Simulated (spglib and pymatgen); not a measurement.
Simulated powder pattern, Cu Kα1, λ = 1.54056 Å (kinematic, ideal powder, no thermal factors, no anomalous dispersion; the 14 strongest lines at most, above 1 %, up to 2θ = 90°):

```json
[
 {"2θ (°)": "23.83", "I/Imax (%)": "100"},
 {"2θ (°)": "28.66", "I/Imax (%)": "98"},
 {"2θ (°)": "28.81", "I/Imax (%)": "67"},
 {"2θ (°)": "40.24", "I/Imax (%)": "53"},
 {"2θ (°)": "48.79", "I/Imax (%)": "37"},
 {"2θ (°)": "50.67", "I/Imax (%)": "33"},
 {"2θ (°)": "50.95", "I/Imax (%)": "34"},
 {"2θ (°)": "53.64", "I/Imax (%)": "24"},
 {"2θ (°)": "56.73", "I/Imax (%)": "15"},
 {"2θ (°)": "57.56", "I/Imax (%)": "22"},
 {"2θ (°)": "57.65", "I/Imax (%)": "15"},
 {"2θ (°)": "59.67", "I/Imax (%)": "15"},
 {"2θ (°)": "72.98", "I/Imax (%)": "17"},
 {"2θ (°)": "73.21", "I/Imax (%)": "19"}
]
```

Task: Pick the candidate that matches the pattern.
A. AlCrF5, Immm (No. 71), a = 3.6004 Å, b = 6.1934 Å, c = 7.4603 Å, α = β = γ = 90.00°
B. Li3AlF6, Pna2₁ (No. 33), a = 9.3996 Å, b = 8.1516 Å, c = 4.8326 Å, α = β = γ = 90.00°
C. KCrF3, I4/m (No. 87), a = b = 5.8226 Å, c = 8.4912 Å, α = β = γ = 90.00°
D. Be4AlCr, F-43m (No. 216), a = b = c = 6.1712 Å, α = β = γ = 90.00°

Result: A, AlCrF5, Immm (No. 71), a = 3.6004 Å, b = 6.1934 Å, c = 7.4603 Å, α = β = γ = 90.00°

Other candidates: Li3AlF6, DFT-relaxed, Materials Project mp-556020; KCrF3, DFT-relaxed, Materials Project mp-560547; Be4AlCr, DFT-relaxed, Materials Project mp-1227276.

Structure: Materials Project mp-1262600, relaxed with DFT. Worked out with spglib and pymatgen to 0.01 Å.
